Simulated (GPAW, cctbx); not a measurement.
# Bonding in Sc3SnB as X-rays see it

Question: by how much does bonding change the X-ray structure factors of Sc3SnB, how firmly does DFT give the change, and what does a routine refinement make of it?

The structure was built from the perovskite structure type, with a starting volume within about 10 % of a database entry's, and then relaxed; it need not be the stable form. All numbers below are calculated.

### 1. Relax the structure

The density hangs on the geometry, so cell and atoms are relaxed first, with the symmetry held. The cutoff is set higher than for the density because stress converges slowly with plane waves.

Settings: GPAW 26.7.0, PBE, 670 eV, 4×4×4 k-points, Fermi–Dirac width 0.1 eV, BFGS to 0.03 eV/Å.

```text
cell
1.0
     4.602848849    0.000000000    0.000000000
     0.000000000    4.602848849    0.000000000
     0.000000000    0.000000000    4.602848849
Sn B Sc
1 1 3
Direct
0.000000000 0.000000000 0.000000000
0.500000000 0.500000000 0.500000000
0.000000000 0.500000000 0.500000000
0.500000000 0.000000000 0.500000000
0.500000000 0.500000000 0.000000000
```

```console
$ OMP_NUM_THREADS=1 mpirun -n 4 gpaw python run.py > gpaw.log
```

```text
BFGS:    0      -27.823348        0.344454
BFGS:    1      -27.828250        0.311429
BFGS:    2      -27.851223        0.010655
cell  4.6503 4.6503 4.6503  90.00 90.00 90.00
volume 100.567 A^3, largest force 0.000 eV/A, largest stress 0.08 GPa
```

After 2 steps the volume has changed by +3.1 % and the energy by -0.028 eV; the largest stress left is 0.08 GPa. It took 34 s on 4 cores of Arm Neoverse V1 (shared host), peak memory 0.82 GiB.

Relaxed structure: Pm-3m (no. 221), a = 4.6503 Å, b = 4.6503 Å, c = 4.6503 Å, α = 90.00°, β = 90.00°, γ = 90.00°.

```csv
atom,mult.,x,y,z
Sn1,1,0,0,0
Sc1,3,0,1/2,1/2
B1,1,1/2,1/2,1/2
```

### 2. Density and charge transfer

X-rays see the whole electron density, so the PAW density is rebuilt with its core regions. Subtracting spherical free atoms from the same code cancels the cores and leaves the deformation density Δρ, the part due to bonding.

Settings: PBE, 550 eV, 5×5×5 k-points, Fermi–Dirac width 0.1 eV; primitive cell of 5 atoms.

```console
$ OMP_NUM_THREADS=1 mpirun -n 4 gpaw python run.py > gpaw.log
```

```text
|iter:   1|       0s |  -32.259826 | +0.40 |       |
|iter:   2|       1s |  -30.898367 | -0.44 | -1.05 |
|iter:   3|       2s |  -27.847079 | +0.38 | -1.11 |
...
|iter:  12|       8s |  -27.842031c| -6.60 | -5.44c|
|iter:  13|       9s |  -27.842032c| -7.33 | -6.07c|
|iter:  14|       9s |  -27.842031c| -7.78c| -6.57c|
```

```text
grid (54, 54, 54)  electrons 118.000  moved by bonding 1.134 e
deformation density beyond 0.5 A of the nuclei: max 0.076, min -0.061 e/A^3
atom        x       y       z   Voronoi charge  moment
Sn1    0.0000  0.0000  0.0000     -0.098       0.00
Sc2    0.0000  0.5000  0.5000      0.256       0.00
Sc3    0.5000  0.0000  0.5000      0.256       0.00
Sc4    0.5000  0.5000  0.0000      0.256       0.00
B 5    0.5000  0.5000  0.5000     -0.671       0.00
mean inner potential of superposed free atoms 19.145 V
total magnetic moment 0.000 muB
```

Deformation density in a plane through the shortest contact of the Sc atom at the origin, in 0.01 e/Å³ (clipped at ±99); x from -1.6 to 3.9 Å, y from 2.4 down to -2.4 Å:

```text
  0   2   1  -1  -3  -3   0   2   1   0  -2  -2  -1   1   2   1
  0   1   2   2   1   2   2   2   1   0  -2  -2  -1   1   2   2
  1   1   1   1   1   1   1   1   1   1   1   1   1   1   1   1
  4   2   0  -1  -2  -2  -1   1   3   4   5   5   5   3   1  -1
  6   4   0  -3  -1  -2  -3   1   5   7   7   7   7   6   2  -2
  7   6   1   1   .  -2   1   3   7   7   7   .   6   7   5   1
  7   7   4   6   .   .   8   4   7   6   .   .   7   7   6   6
  7   6   1   1   .  -2   1   3   7   7   7   .   6   7   5   1
  6   4   0  -3  -1  -2  -3   1   5   7   7   7   7   6   2  -2
  4   2   0  -1  -2  -2  -1   1   3   4   5   5   5   3   1  -1
  1   1   1   1   1   1   1   1   1   1   1   1   1   1   1   1
  0   1   2   2   1   2   2   2   1   0  -2  -2  -1   1   2   2
  0   2   1  -1  -3  -3   0   2   1   0  -2  -2  -1   1   2   1
```

Atoms in or within 0.15 Å of the plane: Sc (0.0, 0.0), B (2.3, 0.0) Å. Dots mark points within about 0.45 Å of a nucleus; large values next to them are atomic features.

B gains most (-0.67 e) and Sc loses most (+0.26 e), as electronegativity suggests. Such charges fall far short of formal ones, since overlapping free atoms already put density on their neighbours. Along the shortest contact from the Sc atom at the map's origin, Sc–B at 2.33 Å, Δρ is +0.07 e/Å³ at the midpoint and highest, +0.08, 0.61 Å from Sc (points within 0.5 Å of a nucleus left out): a modest build-up. At the midpoints of other shortest contacts it is +0.01 (Sn–Sc, 3.29 Å) and 0.00 (Sc–Sc, 3.29 Å) e/Å³. Point values carry grid noise of about 0.01 e/Å³. The run needed 14 iterations, 16 s.

### 3. Structure factors

The Fourier components of Δρ, added to those of the free atoms, give the static X-ray structure factors; the Mott–Bethe relation turns them into the Fourier components V of the potential that fast electrons feel.

```text
static structure factors of the conventional cell: F in electrons, V (Mott-Bethe) in volts
   h  k  l      d  |F| table  |F| free   |F| DFT   change   |V| free  |V| DFT  change %
   0  1  0  4.6503    23.883    23.875    23.415   -0.460     0.123    0.577    367.4
   0  1  1  3.2883    29.888    29.916    30.425    0.509     2.013    1.762    -12.5
   1  1  1  2.6849    84.880    84.783    84.348   -0.436     7.628    7.771      1.9
   0  2  0  2.3252    86.088    86.000    85.813   -0.188     7.885    7.931      0.6
   0  2  1  2.0797    21.664    21.665    21.569   -0.096     0.460    0.479      4.1
   1  2  1  1.8985    25.533    25.536    25.330   -0.206     1.390    1.424      2.4
   0  2  2  1.6441    73.509    73.491    73.523    0.032     5.484    5.480     -0.1
   1  2  2  1.5501    19.885    19.852    19.948    0.096     0.454    0.444     -2.3
   0  3  0  1.5501    19.885    19.852    19.883    0.031     0.454    0.451     -0.8
   0  3  1  1.4706    23.146    23.116    23.123    0.006     1.073    1.072     -0.1
   1  3  1  1.4021    63.521    63.535    63.597    0.063     3.984    3.979     -0.1
   2  2  2  1.3424    65.294    65.323    65.348    0.025     4.327    4.325     -0.0
   0  3  2  1.2898    18.396    18.360    18.371    0.011     0.428    0.427     -0.2
   1  3  2  1.2428    21.409    21.375    21.386    0.011     0.889    0.888     -0.1
```

The largest X-ray change is +0.51 e on 011, 1.7 % of |F|. For electrons V goes as (Z − F)/g², so a change of F counts against Z − F, which is small at low angle and wherever the atoms' terms cancel: |V| of 010 moves by +367.4 % (0.12 to 0.58 V) against -1.9 % in |F|. The last three rows change by 0.03 e or less, against 0.51 e at the top: the effect is concentrated at low angle. The tabulated Hartree–Fock atoms differ from the free DFT atoms by up to 0.10 e, so the choice of reference atom matters too.

### 4. Which functional?

The same geometry is run with other functionals, to see whether the bonding signal is larger than the spread between approximations. Free atoms are LDA for LDA and PBE otherwise. Any other changed setting is in the row's label.

```csv
run,ΔF 011 (e),ΔF 010 (e),ΔF 111 (e),q(B) (e),moved (e),time
PBE,+0.509,-0.460,-0.436,-0.671,1.134,16 s
LDA,+0.509,-0.455,-0.414,-0.655,1.109,17 s
revPBE,+0.511,-0.459,-0.438,-0.678,1.163,16 s
```

At the base's settings ΔF(011) spans +0.509 to +0.511 e, a spread of 0 % of the PBE value; over the three listed reflections the spread is at most 6 %, so sign and size hold across the functionals. Times are from shared hosts.

### 5. Refining ordinary atoms against data with bonding

Routine crystallography fits spherical atoms. To see the bias, intensities are simulated from tabulated atoms plus the DFT change ΔF, so that bonding alone can misfit (4624 reflections of the full sphere, merged to the counts below, to 0.45 Å, 1 % proportional noise plus counting noise, assumed isotropic U as listed, Δρ smeared by the mean U) and refined with cctbx over different ranges.

| range | data | R1 | GooF | U Sn1 (true 0.0055) | U Sc1 (true 0.0075) | U B1 (true 0.0108) | largest shift (Å) | Δρ max, min (e/Å³) |
| --- | --- | --- | --- | --- | --- | --- | --- | --- |
| all data | 154 | 0.0026 | 1.42 | 0.0055 | 0.0075 | 0.0110 | 0.0000 | 0.18, -0.12 |
| low resolution, d > 0.84 | 33 | 0.0034 | 2.50 | 0.0054 | 0.0075 | 0.0112 | 0.0000 | 0.12, -0.07 |
| high order, d < 0.75 | 110 | 0.0021 | 0.95 | 0.0055 | 0.0075 | 0.0110 | 0.0000 | 0.09, -0.07 |
| occupancies free, d > 0.7 | 51 | 0.0026 | 1.90 | 0.0055 | 0.0076 | 0.0132 | 0.0000 | 0.11, -0.07 |

With all data GooF is 1.42, so the misfit of spherical atoms stands above the noise; the top residual peak lies 0.60 Å from B and 2.04 Å from Sc. No U is off by more than 3 s.u. at low resolution. Symmetry fixes every coordinate, so the shifts are zero by construction. With Sn1 held at 1 and the scale free, the other occupancies refine to Sc1 1.002(0.002) and B1 1.055(0.017), on sites that are all full: they absorb part of the misfit, and only ratios to the fixed site mean anything.

### 6. Answer

Bonding moves 1.13 e in the primitive cell of Sc3SnB and changes the structure factors of the conventional cell in the table above by at most 0.51 e (011, 1.7 %), and among reflections above 2 % of the strongest by up to 1.9 % (010). The shortest bond, Sc–B, has Δρ = +0.07 e/Å³ at its midpoint. At the base's settings ΔF(011) spans +0.509 to +0.511 e, a spread of 0 % of the PBE value; over the three listed reflections the spread is at most 6 %, so sign and size hold across the functionals. With all data GooF is 1.42, so the misfit of spherical atoms stands above the noise. Limits: static density, frozen cores, no spin–orbit coupling.

[Outputs are excerpts: Python notices, other lines and further rows are left out; steps that failed or that the build refused (PBEsol, TPSS) are not shown.]

[Logs are printed without paths, hosts, clocks, repeated set-up lines and the standing remarks that a program may print on its own settings, such as how far it seeks lower states.]
